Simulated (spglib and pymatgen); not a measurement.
**HoAlGa in P-6m2**

Space group P-6m2 (No. 187); a = 4.413 Å, b = 4.413 Å, c = 3.539 Å, α = 90.00°, β = 90.00°, γ = 120.00°

```
atom  site  symmetry       x       y       z
----  ----  --------  ------  ------  ------
Ho      1e      -6m2  0.6667  0.3333  0.0000
Al      1b      -6m2  0.0000  0.0000  0.5000
Ga      1d      -6m2  0.3333  0.6667  0.5000
```

In a 2×2×2 supercell of the conventional cell, repeated periodically, the Al atom at (0.0000, 0.0000, 0.5000) of the first cell is removed; no atom relaxes.

Problem. Which space group has the crystal after this change?

Solution. Hexagonal, point group -6m2 (order 12, from 12), Pearson symbol hP23. (No energy is implied.) Sites in one of the equivalent settings:

Space group P-6m2 (No. 187); a = b = 8.8260 Å, c = 7.0780 Å, α = β = 90.00°, γ = 120.00°

```tsv
atom	site	symmetry	x	y	z
Ho	6n	.m.	0.3333	0.1667	0.2500
Ho	2h	3m.	0.3333	0.6667	0.2500
Al	1b	-6m2	0.0000	0.0000	0.5000
Al	3j	mm2	0.0000	0.5000	0.0000
Al	3k	mm2	0.5000	0.5000	0.5000
Ga	3j	mm2	0.1667	0.3333	0.0000
Ga	3k	mm2	0.1667	0.3333	0.5000
Ga	1e	-6m2	0.6667	0.3333	0.0000
Ga	1f	-6m2	0.6667	0.3333	0.5000
```

Coordinates from mp-1223788 of the Materials Project (computed, not measured). By spglib and pymatgen, symprec 0.01 Å.
